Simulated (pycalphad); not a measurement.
## Phase fractions of Cu-81.01Y (wt.%)

CALPHAD calculation (pycalphad, COST 507 light-alloy database (1999)), 1 atm. These are 1990s assessments: newer ones move some temperatures and phases. Phase fractions are per mole of atoms. Kinetics are ignored, which matters at the lower temperatures.

| T (K) | liquid | hcp | CUY |
|---|---|---|---|
| 1500 | 1.000 | - | - |
| 1400 | 0.895 | 0.105 | - |
| 1300 | 0.807 | 0.193 | - |
| 1200 | 0.749 | 0.251 | - |
| 1100 | 0.708 | 0.292 | - |
| 1000 | - | 0.506 | 0.494 |
| 900 | - | 0.506 | 0.494 |
| 800 | - | 0.506 | 0.494 |
| 700 | - | 0.506 | 0.494 |
| 600 | - | 0.506 | 0.494 |
| 500 | - | 0.506 | 0.494 |

Database names, with the compositions (at.%) that they take in these runs: CUY: Cu 50 Y 50.
